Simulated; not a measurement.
## Defect reactions in C (diamond)

Each row is products less reactants, the perfect crystal making up the balance. Values in eV.

Computed with an electronic-structure code (plane waves, PAW), the program's default PAW set, cutoff 420 eV, 500 eV for r2SCAN. The structures are at rest with PBE, within the held lattices; other levels are single points on them. Neutral cells; Fermi-Dirac smearing of at most 0.05 eV in the solids, energies taken to zero width. The lattices are those relaxed with PBE, so at other levels the solids can be strained, which adds to the spread. Larger cells are relaxed from a start prepared with the learned potential CHGNet, on a coarser mesh till forces fall under 0.03 eV/Å, which some starts already meet. A dispersion term (D3(BJ), or D4 for r2SCAN) was computed beside these levels and is taken off wherever the name lacks it. The PAW files were made for PBE and serve at the other functionals too. Space groups of crystals are read within 0.01 Å. Static lattices, no vibrational contributions. The structures are the rest points that the relaxations reached, not proven lowest. No search over spin orders was made beyond those shown. Values are for these cell sizes. For some rows a cell is symmetric and got no random move, so less symmetric positions weren't tried.

```
system                                                                                                                                                    PBE  r2SCAN
------------------------------------------------------------------------------------------------------------------------------------------------------  -----  ------
2 × [N_C] → [2 N_C; 2.2 Å apart]; C215N: parallel moments                                                                                               -3.73   -3.63
[N_C] → [N_C + 4 Si_C; 1.7 Å apart]; Si (diamond); C215N: parallel moments                                                                              13.19   12.47
[2 N_C; 2.2 Å apart] and [2 N_C + V_C; V_C amid 4 C; 1.7 Å apart] → [4 N_C + V_C; V_C amid 4 C; 1.7 Å apart]                                            -5.27   -5.49
2 × [N_C + Si_C; 1.7 Å apart] → [N_C] and [N_C + 2 Si_C; 1.7 Å apart]; parallel moments; Si2C213N: parallel moments; SiC214N: parallel moments           0.29     ___
3/2 × [N_C + Si_C; 1.7 Å apart] → [N_C] and 1/2 × [N_C + 3 Si_C; 1.7 Å apart]; parallel moments; Si3C212N: parallel moments; SiC214N: parallel moments   0.15    0.30
[N_C] and [N_C + V_C; V_C amid 4 C; 1.7 Å apart] → [2 N_C + V_C; V_C amid 4 C; 1.7 Å apart]; C215N: parallel moments; C214N: antiparallel moments       -4.44   -4.14
[N_C] → [N_C + V_C; V_C amid 4 C; 1.7 Å apart]; antiparallel moments; C215N: parallel moments                                                            2.06    2.01
4/3 × [N_C + Si_C; 1.7 Å apart] → [N_C] and 1/3 × [N_C + 4 Si_C; 1.7 Å apart]; parallel moments; SiC214N: parallel moments                               0.28     ___
```

**Question.** What belongs in the gaps?

**Answer.** 
- 2 × [N_C + Si_C; 1.7 Å apart] → [N_C] and [N_C + 2 Si_C; 1.7 Å apart]; parallel moments; Si2C213N: parallel moments; SiC214N: parallel moments, r2SCAN: 0.47
- 4/3 × [N_C + Si_C; 1.7 Å apart] → [N_C] and 1/3 × [N_C + 4 Si_C; 1.7 Å apart]; parallel moments; SiC214N: parallel moments, r2SCAN: 0.40

The program is a first-principles code.
